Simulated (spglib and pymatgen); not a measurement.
Space group P-1 (No. 2); a = 5.417 Å, b = 8.087 Å, c = 8.342 Å, α = 64.36°, β = 72.74°, γ = 86.44°

```json
[
 {"atom": "Nd", "site": "2i", "symmetry": "1", "x": "0.0934", "y": "0.2509", "z": "0.0160"},
 {"atom": "Co", "site": "1b", "symmetry": "-1", "x": "0.0000", "y": "0.0000", "z": "0.5000"},
 {"atom": "Te", "site": "2i", "symmetry": "1", "x": "0.5217", "y": "0.2652", "z": "0.3445"},
 {"atom": "S", "site": "2i", "symmetry": "1", "x": "0.2189", "y": "0.7526", "z": "0.2540"},
 {"atom": "O", "site": "2i", "symmetry": "1", "x": "0.0737", "y": "0.5973", "z": "0.2629"},
 {"atom": "O", "site": "2i", "symmetry": "1", "x": "0.1194", "y": "0.7784", "z": "0.4260"},
 {"atom": "O", "site": "2i", "symmetry": "1", "x": "0.4989", "y": "0.7210", "z": "0.2218"},
 {"atom": "O", "site": "2i", "symmetry": "1", "x": "0.1785", "y": "0.9200", "z": "0.0893"},
 {"atom": "O", "site": "2i", "symmetry": "1", "x": "0.7477", "y": "0.4314", "z": "0.1099"},
 {"atom": "O", "site": "2i", "symmetry": "1", "x": "0.2810", "y": "0.1888", "z": "0.2593"},
 {"atom": "O", "site": "2i", "symmetry": "1", "x": "0.7517", "y": "0.0761", "z": "0.3386"}
]
```

Question: List all atoms of the conventional cell.

Answer: 21 atoms, in fractional coordinates:

```
atom       x       y       z
----  ------  ------  ------
Nd    0.0934  0.2509  0.0160
Nd    0.9066  0.7491  0.9840
Co    0.0000  0.0000  0.5000
Te    0.4783  0.7348  0.6555
Te    0.5217  0.2652  0.3445
S     0.2189  0.7526  0.2540
S     0.7811  0.2474  0.7460
O     0.0737  0.5973  0.2629
O     0.9263  0.4027  0.7371
O     0.1194  0.7784  0.4260
O     0.8806  0.2216  0.5740
O     0.4989  0.7210  0.2218
O     0.5011  0.2790  0.7782
O     0.1785  0.9200  0.0893
O     0.8215  0.0800  0.9107
O     0.2523  0.5686  0.8901
O     0.7477  0.4314  0.1099
O     0.2810  0.1888  0.2593
O     0.7190  0.8112  0.7407
O     0.2483  0.9239  0.6614
O     0.7517  0.0761  0.3386
```

Coordinates from mp-1190341 of the Materials Project (computed, not measured). Worked out with spglib and pymatgen to 0.01 Å.
